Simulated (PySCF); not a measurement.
TaBr₂, SMILES [Br][Ta][Br] (connectivity only; charge and spin as stated), neutral, multiplicity 4.

Coordinates come from a B3LYP-D3(BJ)/def2-SVP optimisation. The multiplicity is an assumed one; other spin states were not compared. The def2 effective core potentials stand for the cores of Ta; spin–orbit coupling is left out.

Two levels are set side by side: PBE/def2-TZVPD (PySCF) and r2SCAN/def2-TZVPD (PySCF). Same geometry, gas phase. Differences are taken from unrounded values.

| quantity | r2SCAN |
|---|---|
| α-spin orbital gap (eV) | 1.49 |
| β-spin orbital gap (eV) | 5.39 |
| mean polarisability (bohr³) | 93.3 |

### Question
What does PBE give, and how far is it from r2SCAN? (Estimate from the structure and the level; the computed values follow.)

### Answer

```csv
quantity,PBE,PBE minus r2SCAN
α-spin orbital gap (eV),0.90,-0.58
β-spin orbital gap (eV),4.26,-1.13
mean polarisability (bohr³),98.1,4.8
```

Rough cost on one machine, each run with all the roots and properties that it gave: r2SCAN against PBE within a factor of 2.
